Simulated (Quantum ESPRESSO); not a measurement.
```
Ba2TaTlO6
1.0
    0.00000     4.26484     4.26484
    4.26484     0.00000     4.26484
    4.26484     4.26484     0.00000
Ba Ta Tl O
2 1 1 6
Direct
  0.25000   0.25000   0.25000
  0.75000   0.75000   0.75000
  0.00000   0.00000   0.00000
  0.50000   0.50000   0.50000
  0.76542   0.23458   0.23458
  0.23458   0.76542   0.76542
  0.23458   0.76542   0.23458
  0.76542   0.23458   0.76542
  0.23458   0.23458   0.76542
  0.76542   0.76542   0.23458
```
Geometry: a computed entry of the Materials Project; it was not checked against measured cells. It is Ba2TaTlO6 in Fm-3m; whether this form has been observed was not checked. Stability against distortions was not tested. The run has no spin polarisation.

A lattice sum over point charges, one formal value an element (Ba +2, Ta +5, Tl +3, O -2), with no Sternheimer factor, costs far less than a self-consistent run. Taken along the main axis of each site's self-consistent tensor, it gives:

```json
[
 {"site": "O (atoms 5, 6, 7, 8, 9, 10)", "V along that axis, point charges (a.u.)": "0.180"}
]
```

**Question.** How do the values of a PBE PAW density (pw.x of a modified build of Quantum ESPRESSO, JTH datasets) with the all-electron reconstruction of Petrilli and co-workers compare?

**Answer.** 
| site | Vzz, PAW (a.u.) | PAW over point charges |
|---|---|---|
| O | 0.545 | 3.0 |
  Cores are frozen. Against all-electron runs on small test molecules, this scheme's |Vzz| missed by −2 to +6 % on O.
